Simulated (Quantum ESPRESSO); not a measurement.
**Several settings converged on PtAl₂ (I4mm, 3 atoms in the cell)**

```
CELL_PARAMETERS angstrom
      0.00000     2.96387     2.96387
      2.96387     0.00000     2.96387
      2.96387     2.96387     0.00000
ATOMIC_POSITIONS crystal
  Al 0.25000 0.25000 0.25000
  Al 0.75000 0.75000 0.75000
  Pt 0.00843 0.00843 0.99157
```

Base method: PBE, PSlibrary ultrasoft (PBE) pseudopotentials (plane waves; Quantum ESPRESSO).

Base settings: ecutwfc = 45 Ry; ecutrho = 450 Ry; occupations = smearing; smearing = gauss; degauss = 0.0073499 Ry; potentials = {Al: Al.pbe-n-rrkjus_psl.1.0.0.UPF, Pt: Pt.pbe-n-rrkjus_psl.1.0.0.UPF}; K_POINTS = automatic 4 4 4 0 0 0; conv_thr = 1e-11 Ry; mixing_beta = 0.3.

The count of work is k-points × plane waves × bands × iterations; it is no time. 

**The cutoff for other potential files**

Level: DFT, PBE, plane waves, PSlibrary ultrasoft (PBE, semicore) pseudopotentials.

In this ladder: pseudopotentials = {Al: Al.pbe-n-rrkjus_psl.1.0.0.UPF, Pt: Pt.pbe-spfn-rrkjus_psl.1.0.0.UPF}. Moved along: ecutrho.

The second cell is the first with its lattice scaled by 0.98.

The mesh stays at the base's, so the ladder's end is converged at best in this setting alone.

Only quantities that move along the ladder and can be compared are tabulated.

| ecutwfc | free energy less the last step's (meV/atom) | energy of the compressed cell less the first (meV/atom) | pressure (GPa) | count of work / last |
|---|---|---|---|---|
| 38 Ry | 8340.08 | 142.79 | -390.34 | 0.098 |
| 47 Ry | 1397.07 | 56.00 | -79.73 | 0.14 |
| 59 Ry | 124.49 | 42.19 | -5.97 | 0.19 |
| 72 Ry | 54.10 | 39.28 | 1.11 | 0.26 |
| 85 Ry | 26.38 | 39.07 | 0.51 | 0.33 |
| 102 Ry | 6.74 | 39.18 | 1.52 | 0.50 |
| 128 Ry | 3.19 | 39.19 | 1.54 | 0.65 |
| 170 Ry | 0.00 | 39.19 | 1.67 | 1.0 |

Coarsest ecutwfc that holds the free energy within 5 meV/atom: not settled: the last two steps still differ by 3.2 meV/atom, over half the tolerance, so the ladder does not show it.

Coarsest ecutwfc that holds the pressure within 0.5 GPa of the last step, with all finer ones: 102 Ry; the step before is off by 1.2 GPa.

Coarsest ecutwfc that holds the energy of the compressed cell less the first within 0.2 meV/atom of the last step, with all finer ones: 72 Ry, at 0.26 of the last step's count of work; the step before is off by 3.0 meV/atom.

At the lowest cutoff the pressure lies 392 GPa under the last step's, the usual sign of Pulay stress in an incomplete plane-wave basis.

**The relaxed cell against the cutoff**

On PtAl2 (Fm-3m, 3 atoms in the cell): atoms on their sites.

In this ladder: calculation = vc-relax; tprnfor = default; tstress = default. Moved along: ecutrho.

The mesh stays at the base's, so the ladder's end is converged at best in this setting alone.

Only quantities that move along the ladder and can be compared are tabulated.

```tsv
ecutwfc	relaxed volume (Å³/atom)	relaxation steps
22 Ry	17.542	2
27 Ry	17.573	2
31 Ry	17.537	2
38 Ry	17.598	2
45 Ry	17.604	2
54 Ry	17.603	2
68 Ry	17.606	2
90 Ry	17.607	2
```

Coarsest ecutwfc that holds the relaxed volume within 0.018 Å³/atom of the last step, with all finer ones: 38 Ry; the step before is off by 0.070 Å³/atom.

At the lowest cutoff the cell relaxes to a volume 0.4 % smaller than at the highest.

On the base run: the starting cell has typed, rounded lattice constants, without a prior relaxation at this level. Its lattice was rescaled by up to half a per cent. One atom was moved a little off its site on purpose. Spin polarisation is off. Without a gap this mesh is coarse (it stands for a supercell whose shortest vector is 17 Å).
